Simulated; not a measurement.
# S on Ni(111): change of the work function, part 3 of 4

How does S on the fcc site change the work function of Ni(111) as the layer fills?

Plane-wave DFT, PBE, built-in PAW.

So far, work function, upper face (eV): step 2 (the clean slab) 5.07; step 3 (37 atoms, coverage 0.111 ML, cell 3x3) 5.18.

### 4. Adsorbate added, k-mesh 6×6×1, coverage 0.25 ML

System of this step: Ni16S (S/Ni(111)). The cell holds 17 atoms: 16 Ni and 1 S. Its edges and angles: a = 4.978 Å, b = 4.978 Å, c = 25.933 Å, α = 90.0°, β = 90.0°, γ = 60.0°. Vacuum lies along c.

Another coverage, to see how the dipoles act on each other as their distance changes.

File input.yaml:

```yaml
crystal:
  lattice:
    - [4.9780317395, 0.0, 0.0]
    - [2.4890158698, 4.3111019473, 0.0]
    - [0.0, 0.0, 25.9333669985]
  atoms:
    - { symbol: Ni, position: [0.0, 0.0, 0.3470432513], spin: 0.7 }
    - { symbol: Ni, position: [0.1666666667, 0.1666666667, 0.4254084303], spin: 0.72 }
    - { symbol: Ni, position: [0.3333333333, 0.3333333333, 0.5035129944], spin: 0.72 }
    - { symbol: Ni, position: [0.0, 0.0, 0.5808334195], spin: 0.7 }
    - { symbol: Ni, position: [0.0, 0.5, 0.3470432513], spin: 0.7 }
    - { symbol: Ni, position: [0.1666666667, 0.6666666667, 0.4254084303], spin: 0.72 }
    - { symbol: Ni, position: [0.3333333333, 0.8333333333, 0.5035129944], spin: 0.72 }
    - { symbol: Ni, position: [0.0, 0.5, 0.5808334195], spin: 0.7 }
    - { symbol: Ni, position: [0.5, 0.0, 0.3470432513], spin: 0.7 }
    - { symbol: Ni, position: [0.6666666667, 0.1666666667, 0.4254084303], spin: 0.72 }
    - { symbol: Ni, position: [0.8333333333, 0.3333333333, 0.5035129944], spin: 0.72 }
    - { symbol: Ni, position: [0.5, 0.0, 0.5808334195], spin: 0.7 }
    - { symbol: Ni, position: [0.5, 0.5, 0.3470432513], spin: 0.7 }
    - { symbol: Ni, position: [0.6666666667, 0.6666666667, 0.4254084303], spin: 0.72 }
    - { symbol: Ni, position: [0.8333333333, 0.8333333333, 0.5035129944], spin: 0.72 }
    - { symbol: Ni, position: [0.5, 0.5, 0.5808334195], spin: 0.7 }
    - { symbol: S, position: [0.1666666667, 0.1666666667, 0.6529567487] }
magnetization:
  spin_polarized: true
kpoints:
  mp_grid: { grid: [6, 6, 1] }
hamiltonian:
  xc: pbe
scf:
  occupations: { method: fermi_dirac, width: 0.1 }
  convergence: { dr2_threshold: 1.0e-08 }
efield:
  axis: 3
  dipole_correction: true
  ramp_position: 0.97
  ramp_width: 0.06
relax:
  f_tol: 0.02
  max_steps: 60
  constraints: [{ sites: [0, 1, 4, 5, 8, 9, 12, 13] }]
output:
  dos: { projected: true, e_range: [-8, 4] }
  write_potential: true
  write_density: true
  volumetric_format: npy
  elf: true
```

Command:

```bash
> dft run input.yaml --threads 4 --pin off --max-ram 16384MiB --backend cpu --events-out ev --progress --plain --runs-dir out
```

Numbers of over 12 decimals in the logs are rounded to 6 here.

The log of the run:

```text
[...]
Crystal: 17 atoms, lattice volume = 556.551 Å³
Basis set: ecut = 420 eV, 10881 PW (Γ), exchange–correlation on 72×72×360 points (8 copies of the dense FFT grid, shifted against one another)
Bands: 184, of which v1, the nominal top of the filled ones, is band 147 counted from 1 (146 counted from 0)
Symmetry: 6 space group operations
k-points: 7 of 36 (time reversal used)
[...]
Starting moments: Σ|m| = 11.36 μB on 16 of 17 sites
[...]
SCF iter   1: F=—  HF=-94319.061522 eV  |F-HF|=—  |Δ(HF+E_count)|=         —  Δρ=2.73e-2 (↑1.15e-2 ↓2.73e-2)  dr2=1.38e1  dr2_m=8.95e-1  M=11.827 μB ∫|m|=12.421 μB  β_m=1.00  ethr=3.10e-3  p=-0.000 e·Å  D=-3.11e-7 V/Å  ΔV_dip=0.00 eV  dr2_dipole=4.26e-1  V_vac-E_F(+/−)=7.19/7.19 eV  ⟨swp⟩=9.5  Hψ=12960  notcnv=0  defer=196
[...]
SCF iter  18: F=-94334.431682 eV  HF=-94334.431682 eV  |F-HF|=2.68e-9  |Δ(HF+E_count)|=   1.21e-9  Δρ=4.20e-7 (↑1.99e-7 ↓4.20e-7)  dr2=2.09e-9  dr2_m=9.89e-11  M=10.794 μB ∫|m|=12.306 μB  ethr=2.18e-12  p=-0.069 e·Å  D=-2.24e-2 V/Å  ΔV_dip=0.58 eV  dr2_dipole=2.51e-10  V_vac-E_F(+/−)=5.65/5.07 eV  ⟨swp⟩=14.4  Hψ=20275  notcnv=0
SCF 1 converged in 18 iterations: F = -94334.431682 eV  dr2 = 2.09e-9
[...]
relax step   1: F+E_penalty+E_count = -94334.43168188 eV  Δ(F+E_penalty+E_count) = +0.000e0 eV  max|allowed force component| = 2.829e0 eV/Å  Δτ_max = 0.0000 Å  (18 SCF iters, accepted)
[...]
SCF iter  16: F=-94334.756324 eV  HF=-94334.756324 eV  |F-HF|=4.47e-9  |Δ(HF+E_count)|=   1.67e-9  Δρ=7.35e-7 (↑8.09e-8 ↓7.35e-7)  dr2=6.37e-9  dr2_m=6.80e-10  M=10.582 μB ∫|m|=12.054 μB  ethr=1.00e-12  p=-0.049 e·Å  D=-1.58e-2 V/Å  ΔV_dip=0.41 eV  dr2_dipole=7.58e-10  V_vac-E_F(+/−)=5.48/5.07 eV  ⟨swp⟩=11.6  Hψ=17021  notcnv=0
SCF 2 converged in 16 iterations: F = -94334.756324 eV  dr2 = 6.37e-9
relax step   2: F+E_penalty+E_count = -94334.75632359 eV  Δ(F+E_penalty+E_count) = -3.246e-1 eV  max|allowed force component| = 1.834e0 eV/Å  Δτ_max = 0.1335 Å  (16 SCF iters, accepted)
SCF iter   1: F=—  HF=-94334.939124 eV  |F-HF|=—  |Δ(HF+E_count)|=         —  Δρ=6.63e-3 (↑6.63e-3 ↓4.37e-3)  dr2=3.67e-1  dr2_m=1.18e-1  M=10.038 μB ∫|m|=11.476 μB  β_m=1.00  ethr=9.53e-4  p=-0.049 e·Å  D=-1.58e-2 V/Å  ΔV_dip=0.41 eV  dr2_dipole=1.19e-1  V_vac-E_F(+/−)=5.45/5.04 eV  ⟨swp⟩=5.4  Hψ=6594  notcnv=0  defer=263
[...]
SCF iter  15: F=-94334.912184 eV  HF=-94334.912184 eV  |F-HF|=2.59e-9  |Δ(HF+E_count)|=   3.51e-9  Δρ=4.03e-7 (↑1.49e-7 ↓4.03e-7)  dr2=2.85e-9  dr2_m=1.34e-10  M=10.107 μB ∫|m|=11.491 μB  ethr=2.12e-12  p=-0.022 e·Å  D=-7.12e-3 V/Å  ΔV_dip=0.18 eV  dr2_dipole=5.04e-10  V_vac-E_F(+/−)=5.26/5.07 eV  ⟨swp⟩=12.2  Hψ=17225  notcnv=0
SCF 3 converged in 15 iterations: F = -94334.912184 eV  dr2 = 2.85e-9
relax step   3: F+E_penalty+E_count = -94334.91218388 eV  Δ(F+E_penalty+E_count) = -1.559e-1 eV  max|allowed force component| = 7.203e-1 eV/Å  Δτ_max = 0.1949 Å  (15 SCF iters, accepted)
[...]
relax step   4: F+E_penalty+E_count = -94334.93080937 eV  Δ(F+E_penalty+E_count) = -1.863e-2 eV  max|allowed force component| = 6.303e-2 eV/Å  Δτ_max = 0.0522 Å  (16 SCF iters, accepted)
SCF iter   1: F=—  HF=-94334.931648 eV  |F-HF|=—  |Δ(HF+E_count)|=         —  Δρ=1.72e-4 (↑1.72e-4 ↓1.72e-4)  dr2=3.11e-4  dr2_m=7.67e-5  M=10.234 μB ∫|m|=11.643 μB  β_m=1.00  ethr=2.15e-6  p=-0.028 e·Å  D=-9.18e-3 V/Å  ΔV_dip=0.24 eV  dr2_dipole=2.40e-5  V_vac-E_F(+/−)=5.31/5.07 eV  ⟨swp⟩=2.1  Hψ=4506  notcnv=0  defer=212
[...]
SCF iter  11: F=-94334.931372 eV  HF=-94334.931372 eV  |F-HF|=2.78e-9  |Δ(HF+E_count)|=   3.84e-9  Δρ=9.20e-7 (↑2.14e-7 ↓9.20e-7)  dr2=5.77e-9  dr2_m=7.24e-10  M=10.233 μB ∫|m|=11.641 μB  ethr=1.17e-12  p=-0.028 e·Å  D=-9.07e-3 V/Å  ΔV_dip=0.24 eV  dr2_dipole=8.28e-11  V_vac-E_F(+/−)=5.31/5.07 eV  ⟨swp⟩=9.1  Hψ=17411  notcnv=0
SCF 5 converged in 11 iterations: F = -94334.931372 eV  dr2 = 5.77e-9
relax step   5: F+E_penalty+E_count = -94334.93137182 eV  Δ(F+E_penalty+E_count) = -5.624e-4 eV  max|allowed force component| = 1.869e-2 eV/Å  Δτ_max = 0.0034 Å  (11 SCF iters, accepted)
[...]
SCF converged after 11 iterations
Magnetization: 10.2325 μB (152.1163 up, 141.8837 down)
Absolute magnetization: 11.6526 μB (∫|ρ↑−ρ↓|, with the PAW one-centre terms)
[...]
Per-site moments (μB) at R_I (Å): [(0.709279, 1.026719), (0.754340, 1.025254), (0.704911, 1.021346), (0.500345, 0.882480), (0.709279, 1.026719), (0.721704, 1.024436), (0.704911, 1.021346), (0.500345, 0.882480), (0.709279, 1.026719), (0.721704, 1.024436), (0.704911, 1.021346), (0.500345, 0.882480), (0.744670, 1.026719), (0.721704, 1.024436), (0.556685, 1.022258), (0.756697, 1.021346), (0.056008, 0.882480)]
Free energy (F): -94334.931372 eV
[...]
Internal energy: -94334.022278 eV  (E = F + TS)
E sigma→0 (E₀):  -94334.476825 eV
Entropy (-TS):   -0.909094 eV (-53.476 meV/atom)
Fermi energy:    2.545506 eV
Dipole field:    D = -0.009077 V/Å  (p = -0.027920 e·Å, saw-weighted, corrected)
Work function:   Φ+ = 5.3086 eV   Φ− = 5.0732 eV
[...]
--- Forces (eV/Å), atoms counted from 1 ---
  atom   1  Ni    -0.00339487    -0.00196003     0.15189138
  atom   2  Ni     0.00000000    -0.00000000    -0.10488548
  atom   3  Ni    -0.00396360    -0.00228839    -0.00032747
  atom   4  Ni    -0.00963766    -0.00556430     0.01236602
  atom   5  Ni     0.00000000     0.00392006     0.15189138
  atom   6  Ni     0.01090016    -0.00629321    -0.15877443
  atom   7  Ni     0.00000000     0.00457677    -0.00032747
  atom   8  Ni     0.00000000     0.01112861     0.01236602
  atom   9  Ni     0.00339487    -0.00196003     0.15189138
  atom  10  Ni     0.00000000     0.01258642    -0.15877443
  atom  11  Ni     0.00396360    -0.00228839    -0.00032747
  atom  12  Ni     0.00963766    -0.00556430     0.01236602
  atom  13  Ni     0.00000000    -0.00000000     0.13083435
  atom  14  Ni    -0.01090016    -0.00629321    -0.15877443
  atom  15  Ni     0.00000000    -0.00000000    -0.01179302
  atom  16  Ni    -0.00000000     0.00000000    -0.01869274
  atom  17  S     -0.00000000     0.00000000    -0.01092141
  max |Σ_I F_I| component: 8.16e-6 eV/Å
--- Band table (eV; the first three rows and the last of 14) ---
  k-point 0 ↑: bands = [... 143 lower, 2.0713, 2.1077, 2.1077, 2.1243, 2.1243, 2.1379, 2.1802, 2.1802, ... 33 higher]
  k-point 1 ↑: bands = [... 143 lower, 1.9394, 1.9678, 1.9957, 2.0032, 2.0288, 2.0336, 2.1790, 2.3802, ... 33 higher]
  k-point 2 ↑: bands = [... 143 lower, 1.7741, 1.8719, 1.9048, 1.9196, 1.9328, 1.9878, 1.9917, 2.2292, ... 33 higher]
  k-point 6 ↓: bands = [... 143 lower, 2.5358, 2.5364, 2.5580, 2.5781, 2.5893, 2.6115, 2.6167, 2.6328, ... 33 higher]
--- Relaxed structure (5 steps of the walk, 5 accepted, 0 SCFs on fresh bases) ---
  F+E_penalty+E_count = -94334.93137182 eV   max|allowed force component| = 1.869e-2 eV/Å
  atoms:
    - { symbol: Ni, position: [-1.7959490104491818e-17, -1.7959490104491818e-17, 0.3470432513] }
    - { symbol: Ni, position: [0.166667, 0.166667, 0.4254084303] }
    - { symbol: Ni, position: [0.333565, 0.333565, 0.503551] }
    - { symbol: Ni, position: [-0.00388991, -0.00388991, 0.582270] }
    - { symbol: Ni, position: [0.0, 0.500000, 0.3470432513] }
    - { symbol: Ni, position: [0.166667, 0.666667, 0.4254084303] }
    - { symbol: Ni, position: [0.333565, 0.832871, 0.503551] }
    - { symbol: Ni, position: [-0.00388991, 0.507780, 0.582270] }
    - { symbol: Ni, position: [0.500000, -1.7959490104895715e-17, 0.3470432513] }
    - { symbol: Ni, position: [0.666667, 0.166667, 0.4254084303] }
    - { symbol: Ni, position: [0.832871, 0.333565, 0.503551] }
    - { symbol: Ni, position: [0.507780, -0.00388991, 0.582270] }
    - { symbol: Ni, position: [0.500000, 0.500000, 0.3470432513] }
    - { symbol: Ni, position: [0.666667, 0.666667, 0.4254084303] }
    - { symbol: Ni, position: [0.833333, 0.833333, 0.503512] }
    - { symbol: Ni, position: [0.500000, 0.500000, 0.581355] }
    - { symbol: S, position: [0.166667, 0.166667, 0.642185] }
```

Elapsed: 6.8 min, on 4 threads of Arm Neoverse V1, shared host; peak memory 3 GiB.

The steps of the relaxation:

```
step  energy less that of the first step (eV)  largest force component (eV/Å)
   1                                   0.0000                          2.8287
   2                                  -0.3246                          1.8343
   3                                  -0.4805                          0.7203
   4                                  -0.4991                          0.0630
   5                                  -0.4997                          0.0187
```

Forces are held to the 6 operations that the run works with; a distortion that breaks them can't arise in this run.

The atoms that moved most (Å):

| atom | dx | dy | dz | length |
| --- | --- | --- | --- | --- |
| S17 | 0.000 | 0.000 | -0.279 | 0.279 |
| Ni4 | -0.029 | -0.017 | 0.037 | 0.050 |
| Ni8 | 0.000 | 0.034 | 0.037 | 0.050 |
| Ni12 | 0.029 | -0.017 | 0.037 | 0.050 |
| Ni16 | 0.000 | 0.000 | 0.014 | 0.014 |

Final coordinates:

```xyz
17
Lattice="4.9780 0.0000 0.0000 2.4890 4.3111 0.0000 0.0000 0.0000 25.9334" Properties=species:S:1:pos:R:3
Ni    0.0000    0.0000    9.0000
Ni    1.2445    0.7185   11.0323
Ni    2.4907    1.4380   13.0588
Ni   -0.0290   -0.0168   15.1002
Ni    1.2445    2.1556    9.0000
Ni    2.4890    2.8741   11.0323
Ni    3.7335    3.5906   13.0588
Ni    1.2445    2.1891   15.1002
Ni    2.4890    0.0000    9.0000
Ni    3.7335    0.7185   11.0323
Ni    4.9763    1.4380   13.0588
Ni    2.5181   -0.0168   15.1002
Ni    3.7335    2.1556    9.0000
Ni    4.9780    2.8741   11.0323
Ni    6.2225    3.5926   13.0578
Ni    3.7335    2.1556   15.0765
S     1.2445    0.7185   16.6540
```

Numbers from this step:

| Property | Result |
| --- | --- |
| energy at zero smearing | -94334.4768 eV |
| total moment | 10.23 μB |
| work function, upper face | 5.309 eV |
| work function, lower face | 5.073 eV |
| dipole along the normal | -0.02792 e·Å |
| step between the vacuum levels | 0.2354 eV |

The density of states has structure finer than the step of the table below, so its rows give means over 0.25 eV, whole bins alone (the curve runs from -8 to 1.98 eV). Peaks (eV: height): total -2.110: 73.8, -1.620: 61.9, -1.560: 56.6, -1.290: 63.4, -0.990: 56.5, -0.750: 94.0, -0.660: 69.0; up -3.280: 40.4, -2.200: 43.2, -2.110: 43.2, -2.020: 34.6, -1.560: 33.1, -1.290: 40.4, -0.690: 39.7; down -1.620: 40.2, -1.380: 33.2, -0.750: 55.1, -0.090: 31.6, -0.030: 39.9, 0.120: 34.0, 0.330: 33.9.

Density of states against energy, zero at the Fermi level; means over each step; values in states/eV a cell:

```csv
energy (eV),total,up,down
-7.75,0.923,0.466,0.457
-7.50,0.948,0.476,0.472
-7.25,1.11,0.549,0.557
-7.00,2.68,1.32,1.36
-6.75,1.78,0.905,0.876
-6.50,2.29,1.17,1.13
-6.25,1.94,0.986,0.956
-6.00,3.25,1.65,1.61
-5.75,2.59,1.34,1.25
-5.50,3.25,1.82,1.42
-5.25,5.13,2.95,2.19
-5.00,8.29,4.70,3.60
-4.75,10.3,7.29,3.04
-4.50,14.4,7.55,6.84
-4.25,12.0,8.12,3.83
-4.00,20.0,11.4,8.51
-3.75,20.5,14.6,5.91
-3.50,23.2,12.5,10.6
-3.25,30.0,18.0,12.0
-3.00,26.4,14.5,11.8
-2.75,28.8,15.9,12.9
-2.50,33.2,20.0,13.2
-2.25,44.3,30.9,13.4
-2.00,43.0,23.7,19.2
-1.75,39.4,16.1,23.3
-1.50,47.9,21.3,26.7
-1.25,44.3,25.9,18.4
-1.00,43.0,24.5,18.6
-0.75,55.0,33.3,21.8
-0.50,36.2,13.7,22.5
-0.25,28.4,6.71,21.7
0.00,30.0,4.31,25.7
0.25,26.3,2.93,23.4
0.50,8.97,1.98,6.99
0.75,7.47,3.52,3.94
1.00,5.17,2.43,2.74
1.25,6.31,2.90,3.41
1.50,4.75,1.62,3.13
1.75,6.33,3.31,3.03
```

Projected DOS per atom over height of the atomic layer and energy from the Fermi level. Layers: Ni4 Ni4 Ni4 Ni4 S from below.

Ten even steps from '0' (0.02 states/eV) to '9' (3.39 states/eV), each cell a mean:
```
00000
00000
10001
22222
55441
76771
97781
97771
86680
77661
45551
34542
24422
13313
12127
01113
00001
00000
00000
00000
00000
00000
```
Columns: height of the atomic layer (Å) from 9 to 16.7 (not evenly spaced); rows upwards: energy from the Fermi level (eV) from -7.96 to 1.95.

Projected DOS per atom, spin up over height of the atomic layer and energy from the Fermi level. Layers: Ni4 Ni4 Ni4 Ni4 S from below.

Values in states/eV, 22 rows by 5 columns, each cell a mean:
```
0.13 0.11 0.10 0.14 0.15
0.11 0.11 0.08 0.11 0.18
0.14 0.14 0.15 0.14 0.19
0.15 0.10 0.12 0.13 0.20
0.19 0.20 0.24 0.36 0.45
1.05 1.08 1.16 1.02 0.32
2.07 1.64 1.56 1.70 0.20
1.56 1.12 1.27 1.35 0.19
1.55 0.97 0.95 1.27 0.21
1.86 1.57 1.49 1.55 0.18
0.89 1.13 1.14 1.01 0.22
0.78 0.78 0.85 0.86 0.42
0.64 1.07 1.04 0.69 0.44
0.38 0.84 0.66 0.35 0.37
0.24 0.50 0.46 0.47 1.24
0.13 0.20 0.23 0.29 0.69
0.09 0.07 0.09 0.12 0.24
0.06 0.11 0.10 0.08 0.09
0.05 0.07 0.07 0.06 0.06
0.05 0.08 0.09 0.05 0.05
0.02 0.05 0.05 0.02 0.01
0.01 0.05 0.05 0.01 0.01
```
Columns: height of the atomic layer (Å) from 9 to 16.7 (not evenly spaced); rows upwards: energy from the Fermi level (eV) from -7.96 to 1.95.

Projected DOS per atom, spin down over height of the atomic layer and energy from the Fermi level. Layers: Ni4 Ni4 Ni4 Ni4 S from below.

Ten even steps from '0' (0.01 states/eV) to '9' (1.83 states/eV), each cell a mean:
```
00000
00000
10000
34442
98760
86670
75571
97671
76670
34441
34441
24532
12211
12213
01126
00012
00000
00000
00000
00000
00000
00000
```
Columns: height of the atomic layer (Å) from 9 to 16.7 (not evenly spaced); rows upwards: energy from the Fermi level (eV) from -7.96 to 1.95.

Site moment by atom:

```
atom  site moment (μB)
 Ni1             0.709
 Ni2             0.754
 Ni3             0.705
 Ni4             0.500
 Ni5             0.709
 Ni6             0.722
 Ni7             0.705
 Ni8             0.500
 Ni9             0.709
Ni10             0.722
Ni11             0.705
Ni12             0.500
Ni13             0.745
Ni14             0.722
Ni15             0.557
Ni16             0.757
 S17             0.056
```

Spin density in the ca plane at fractional y = 0.167, with atoms of Ni and S within 0.2 Å of it.

Values in e/Å³, 7 rows by 16 columns, each cell a mean:
```
0.0 0.0 0.0 0.0 0.0 0.0 0.0 0.0 0.0 0.0 0.0 0.0 0.0 0.0 0.0 0.0
0.0 0.0 0.0 0.4 0.0 0.0 0.0 0.0 0.0 0.0 0.0 0.0 0.0 0.0 0.0 0.0
0.0 0.0 0.1 1.0 0.0 0.0 0.0 0.0 0.0 0.0 0.0 0.0 0.0 0.0 0.0 0.0
0.0 0.0 0.0 0.0 0.0 0.0 0.0 0.0 0.0 0.0 0.0 0.0 0.0 0.0 0.0 0.0
0.0 0.0 0.0 0.0 0.0 0.0 0.0 0.0 0.0 0.0 0.0 0.0 0.0 0.0 0.0 0.0
0.0 0.0 0.1 1.1 0.0 0.0 0.0 0.0 0.0 0.0 0.0 0.0 0.0 0.0 0.0 0.0
0.0 0.0 0.0 0.3 0.0 0.0 0.0 0.0 0.0 0.0 0.0 0.0 0.0 0.0 0.0 0.0
```
Columns run along c (16.0 Å, from fractional 0.30 to 0.92 of the cell), rows up along a (5.0 Å). Atoms in or near the plane, at fractional coordinates: Ni at (0.43, 0.17), Ni at (0.43, 0.67), S at (0.64, 0.17).

Valence density in the ca plane at fractional y = 0.167, with atoms of Ni and S within 0.2 Å of it. It is the smooth field of the valence electrons, not physical close to the nuclei.

Ten steps, logarithmic in the rise over the least value, from '0' (0 e/Å³) to '9' (42 e/Å³), each cell a mean:
```
01232111111112321112321111000000000000000000
01222111111112321112221000000000000000000000
00111112453111111011110000000000000000000000
00011114896211110001100000000000000000000000
00011114896211110001100000000000000000000000
00111112564111111011110000000000000000000000
01222111121111221112221000000000000000000000
01232111111112331112321111000000000000000000
00121111232111221111211222100000000000000000
00111113675111110001112222210000000000000000
00011115997211100000112212210000000000000000
00111113785211110001112222210000000000000000
00121111332111111011111222100000000000000000
```
Columns run along c (16.0 Å, from fractional 0.30 to 0.92 of the cell), rows up along a (5.0 Å). Atoms in or near the plane, at fractional coordinates: Ni at (0.43, 0.17), Ni at (0.43, 0.67), S at (0.64, 0.17).

ELF in the ca plane at fractional y = 0.167, with atoms of Ni and S within 0.2 Å of it. It is the smooth field of the valence electrons, not physical close to the nuclei.

Ten even steps from '0' (0.00) to '9' (0.92), each cell a mean:
```
11222122222222221222222577764210000000000000
11222122222222221222221234321000000000000000
22222222232222222222222111000000000000000000
23333322563223222222232210000000000000000000
23333322564223322222332210000000000000000000
22222222332222222222222111000000000000000000
11222222222222221222221233321000000000000000
11222122222222221222222567764200000000000000
22221222222222221221125889986410000000000000
22222222343222222222237757998520000000000000
23333323564223322222257403998631000000000000
22222322453222222222247646998621000000000000
22221221222222211221125889987420000000000000
```
Columns run along c (16.0 Å, from fractional 0.30 to 0.92 of the cell), rows up along a (5.0 Å). Atoms in or near the plane, at fractional coordinates: Ni at (0.43, 0.17), Ni at (0.43, 0.67), S at (0.64, 0.17).

The relaxation took 5 steps and lowered the energy by 0.50 eV; the largest force on the free atoms ends at 0.019 eV/Å.

By hand: a sheet of dipoles makes a step −p/(ε₀A) in the electron's potential. With e/ε₀ = 180.95 V·Å, p = -0.02792 e·Å and A = 21.46 Å², that is −180.95 × (-0.02792) / 21.46 = +0.235 eV, and the two vacuum levels of the run differ by +0.235 eV.

The covered face has 5.31 eV, +0.24 eV against the clean one; the bare back face has moved by -0.01 eV, a measure of how thin the slab is.

(Part 3 of 4 ends here.)

[Logs are printed without paths, hosts, clocks, repeated set-up lines and the standing remarks that a program may print on its own settings, such as how far it seeks lower states.]

[Hosts, paths, dates, database ids (printed as entryN), source tags and the programs' standing remarks are cut or masked in the printed files.]

[Maps of the electrostatic potential energy from the program leave out the sawtooth potential of an applied field or a dipole correction, so their vacuum need not be flat; planar profiles and work functions include it.]
